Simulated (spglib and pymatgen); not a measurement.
Total pair distribution g(r) of the ideal crystal, all pairs weighted alike, broadened by a Gaussian of σ = 0.08 Å:

(r (Å), g(r)): (2.9, 0.00); (3.0, 0.01); (3.1, 0.29); (3.2, 2.18); (3.3, 3.79); (3.4, 1.77); (3.5, 1.31); (3.6, 1.91); (3.7, 2.17); (3.8, 0.78); (3.9, 0.07); (4.0, 0.16); (4.1, 0.70); (4.2, 0.66); (4.3, 0.32); (4.4, 1.08); (4.5, 2.21); (4.6, 2.31); (4.7, 2.94); (4.8, 2.75); (4.9, 1.54); (5.0, 0.56); (5.1, 0.29); (5.2, 0.20); (5.3, 0.19); (5.4, 0.76); (5.5, 0.89); (5.6, 0.67); (5.7, 0.99); (5.8, 0.82); (5.9, 0.25); (6.0, 0.29)

Which structure gives this pair distribution?
A. SrCaI4, P2/m (No. 10), a = 7.2807 Å, b = 4.6621 Å, c = 8.1093 Å, α = γ = 90.00°, β = 90.23°
B. SrIF, P4/nmm, origin choice 1 (No. 129), a = b = 4.2761 Å, c = 8.9788 Å, α = β = γ = 90.00°
C. KSrI3, Cmcm (No. 63), a = 4.7473 Å, b = 15.5158 Å, c = 12.0534 Å, α = β = γ = 90.00°
D. K2ZnI4, P2₁/m (No. 11), a = 7.8400 Å, b = 8.2181 Å, c = 9.6842 Å, α = γ = 90.00°, β = 108.29°

C, KSrI3, Cmcm (No. 63), a = 4.7473 Å, b = 15.5158 Å, c = 12.0534 Å, α = β = γ = 90.00°

Other candidates: K2ZnI4, DFT-relaxed, Materials Project mp-1211403; SrCaI4, DFT-relaxed, Materials Project mp-1101340; SrIF, DFT-relaxed, Materials Project mp-23046.

The structure is the DFT-relaxed one (GGA, GGA+U or r2SCAN) of Materials Project entry mp-1205548. Worked out with spglib and pymatgen to 0.01 Å.
